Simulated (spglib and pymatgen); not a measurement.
# ZnPdF$_{6}$ in R-3

Space group R-3, hexagonal axes (No. 148); a = b = 4.937 Å, c = 13.667 Å, α = β = 90.00°, γ = 120.00°

```tsv
atom	site	symmetry	x	y	z
Zn	3b	-3.	0.0000	0.0000	0.5000
Pd	3a	-3.	0.0000	0.0000	0.0000
F	18f	1	0.3566	0.0104	0.2513
```

In the conventional cell, repeated periodically, the Zn atom at (0.0000, 0.0000, 0.5000) of the first cell is replaced by Sc; no atom relaxes.

Give the symmetry of the changed crystal and its independent sites.

Trigonal, point group -3 (order 6, from 6), Pearson symbol hP24. Geometry alone; nothing is said of energy. Sites in one of the equivalent settings:

Space group P-3 (No. 147); a = b = 4.937 Å, c = 13.667 Å, α = β = 90.00°, γ = 120.00°

```tsv
atom	site	symmetry	x	y	z
Zn	2d	3..	0.3333	0.6667	0.1667
Pd	1a	-3..	0.0000	0.0000	0.0000
F	6g	1	0.3101	0.3230	0.0821
F	6g	1	0.3566	0.0104	0.2513
Sc	1b	-3..	0.0000	0.0000	0.5000
Pd	2d	3..	0.6667	0.3333	0.3333
F	6g	1	0.0233	0.3437	0.5846
```

Coordinates from mp-13983 of the Materials Project (computed, not measured). Analysis: spglib and pymatgen, 0.01 Å.
